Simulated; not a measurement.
Species: C₄H₁₀N, net charge 0, doublet state. It need not be the lowest isomer of its formula. 
Coordinates optimised at B3LYP-D3(BJ)/def2-TZVP:
SMILES: C(C)(C)C[NH]
```xyz
15

C     -0.4741     1.3989    -0.5280
C     -0.3860    -0.1168    -0.3637
C     -1.6986    -0.7032     0.1524
C      0.7724    -0.4973     0.5582
N      2.0499    -0.1033     0.0353
H      0.4730     1.8054    -0.8833
H     -0.7121     1.8767     0.4275
H     -1.2551     1.6720    -1.2400
H     -0.1676    -0.5559    -1.3430
H     -1.6484    -1.7916     0.2341
H     -2.5265    -0.4556    -0.5142
H     -1.9413    -0.3047     1.1417
H      0.7706    -1.5865     0.7367
H      0.6151    -0.0514     1.5568
H      2.7601    -0.3746     0.7229
```
Charge 0, spin multiplicity 2.

Dipole moments at this geometry, in debye (magnitudes).

```json
[
 {"level": "SVWN5/def2-TZVPD", "program": "unnamed code", "dipole (D)": "1.78"},
 {"level": "BLYP/def2-TZVPD", "program": "unnamed code", "dipole (D)": "1.68"},
 {"level": "revPBE/def2-TZVPD", "program": "unnamed code", "dipole (D)": "1.65"},
 {"level": "r2SCAN/def2-TZVPD", "program": "unnamed code", "dipole (D)": "1.65"},
 {"level": "B97M-V/def2-TZVPD", "program": "unnamed code", "dipole (D)": "1.59"},
 {"level": "B3LYP/def2-TZVPD", "program": "unnamed code", "dipole (D)": "1.68"},
 {"level": "PBE0/def2-TZVPD", "program": "unnamed code", "dipole (D)": "1.67"},
 {"level": "r2SCANh/def2-TZVPD", "program": "unnamed code", "dipole (D)": "1.66"},
 {"level": "r2SCAN0/def2-TZVPD", "program": "unnamed code", "dipole (D)": "1.66"},
 {"level": "HSE06/def2-TZVPD", "program": "unnamed code", "dipole (D)": "1.67"},
 {"level": "CAM-B3LYP/def2-TZVPD", "program": "unnamed code", "dipole (D)": "(withheld)"},
 {"level": "LC-wPBE/def2-TZVPD", "program": "unnamed code", "dipole (D)": "1.75"},
 {"level": "wB97M-V/def2-TZVPD", "program": "unnamed code", "dipole (D)": "1.70"},
 {"level": "CCSD(T)/aug-cc-pVDZ", "program": "unnamed code", "dipole (D)": "(withheld)"}
]
```

Question: What belongs in the gaps?

Answer: 
- CAM-B3LYP/def2-TZVPD, dipole (D): 1.73
- CCSD(T)/aug-cc-pVDZ, dipole (D): 1.65
